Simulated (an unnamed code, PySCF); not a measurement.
Gas-phase reaction in SMILES: O=[C]C=O -> O=[C-]C=O (an electron is taken up)
Each molecule is optimised on its own at B3LYP-D3(BJ)/def2-TZVP (unnamed code), one conformer each, not searched for the lowest. Unstable Hartree-Fock reference: O=[C-]C=O.
Geometry of the first species:
```xyz
5

C      0.4147     0.5016     0.0051
C      0.0786    -0.8456    -0.0088
O      0.6406     1.6312     0.0168
O     -1.1265    -1.1808    -0.0119
H      0.9280    -1.5394    -0.0163
```
Charge 0, spin multiplicity 2.

Quantity: adiabatic electron affinity (0 K, with B3LYP-D3(BJ) harmonic zero-point energies from PySCF), positive where the reaction releases energy, in eV. Correlated levels leave the core frozen unless marked. Open shells are spin-unrestricted. No spin-orbit coupling. Non-relativistic. Anions need diffuse functions: aug- sets have them; def2-D sets add few; the other sets have none. CBS marks a two-point X^-3 extrapolation of the correlation energy; Hartree-Fock from the larger set. The bracket is a focal-point correction in the basis named.

| level | program | adiabatic electron affinity (eV) |
|---|---|---|
| HF-D3(BJ)/def2-TZVPD | PySCF + dftd3 | … |
| revPBE-D4/def2-TZVPD | unnamed code + dftd4 | … |
| r2SCAN/def2-TZVPD | unnamed code | 1.09 |
| B3LYP-D4/def2-TZVPD | unnamed code + dftd4 | … |
| PBE0-D3(BJ)/def2-TZVPD | unnamed code + dftd3 | 1.08 |
| PBE0/def2-TZVPD | unnamed code | 1.08 |
| BHLYP/def2-TZVPD | unnamed code | … |
| TPSSh-D3(BJ)/def2-TZVPD | PySCF + dftd3 | 1.09 |
| TPSSh/def2-TZVPD | PySCF | 1.09 |
| B2GP-PLYP/def2-TZVPD | unnamed code | 1.19 |
| CCSD/cc-pVDZ | unnamed code | 0.24 |
| RI-MP2/CBS(aug-cc-pVTZ,aug-cc-pVQZ)+[CCSD(T)-MP2]/aug-cc-pVTZ | unnamed code | 1.37 |

### Question
Fill in the missing entries.

### Answer

- HF-D3(BJ)/def2-TZVPD, adiabatic electron affinity (eV): -0.14
- revPBE-D4/def2-TZVPD, adiabatic electron affinity (eV): 1.22
- B3LYP-D4/def2-TZVPD, adiabatic electron affinity (eV): 1.27
- BHLYP/def2-TZVPD, adiabatic electron affinity (eV): 0.94
